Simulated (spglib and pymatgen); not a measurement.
# ErScS$_{3}$: a form to analyse

Space group Pna2₁ (No. 33); a = 6.971 Å, b = 6.353 Å, c = 9.540 Å, α = β = γ = 90.00°

```tsv
atom	site	symmetry	x	y	z
Er	4a	1	0.1011	0.0414	0.4919
Sc	4a	1	0.4960	0.0035	0.2382
S	4a	1	0.3136	0.3262	0.3157
S	4a	1	0.1810	0.8231	0.1696
S	4a	1	0.0498	0.3529	0.9896
```

### Question
List the strongest reflections for Ag Kα radiation (λ = 0.560885 Å).

### Answer
Simulated powder pattern, Ag Kα, λ = 0.560885 Å (kinematic, ideal powder, no thermal factors, no anomalous dispersion; the 30 strongest lines at most, above 1 %, up to 2θ = 30°):

```tsv
2θ (°)	d (Å)	I/Imax (%)	hkl
6.08	5.288	12	(011)
6.74	4.770	32	(002)
6.85	4.696	27	(110)
7.63	4.213	62	(111)
9.61	3.346	100	(112)
9.83	3.274	29	(201)
10.13	3.177	20	(020)
11.64	2.766	33	(121)
12.18	2.644	17	(022)
12.23	2.633	42	(113)
12.51	2.573	16	(212)
13.03	2.472	10	(122)
13.51	2.385	25	(004)
13.71	2.349	34	(203)
13.72	2.348	11	(220)
14.13	2.280	43	(221)
14.77	2.182	14	(310)
15.15	2.127	44	(311)
16.38	1.968	9.8	(204)
16.91	1.907	20	(024)
17.08	1.889	15	(223)
17.30	1.865	33	(132)
17.93	1.799	24	(313)
19.08	1.692	10	(232)
19.73	1.637	9.9	(402)
21.47	1.506	15	(116)
21.84	1.481	14	(225)
22.22	1.455	14	(422)
22.52	1.436	15	(315)
27.44	1.183	11	(514)
```

Structure: Materials Project mp-1190244, relaxed with DFT. Analysis: spglib and pymatgen, 0.01 Å.
